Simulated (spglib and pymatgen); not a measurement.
Space group Fd-3m, origin choice 1 (No. 227); a = b = c = 10.688 Å, α = β = γ = 90.00°

| atom | site | symmetry | x | y | z |
|---|---|---|---|---|---|
| Mn | 48f | 2.mm | 0.0000 | 0.0000 | 0.1905 |
| Si | 16d | .-3m | 0.6250 | 0.6250 | 0.6250 |
| Ni | 32e | .3m | 0.4139 | 0.4139 | 0.4139 |

Task: How many optical modes are there at Γ, of which symmetry, and which show in IR and Raman spectra?

Result: Point group m-3m, 24 atoms in the primitive cell, 72 modes. Γ = 2A1g + 2Eg + 3T1g + 5T2g + 3A2u + 3Eu + 7T1u + 4T2u. Acoustic: T1u. IR active: 6T1u. Raman active: 2A1g + 2Eg + 5T2g. Silent: 3T1g + 3A2u + 3Eu + 4T2u. (Labels as in phonopy's character tables, standard setting.)

Coordinates from mp-669554 of the Materials Project (computed, not measured). By spglib and pymatgen, symprec 0.01 Å.
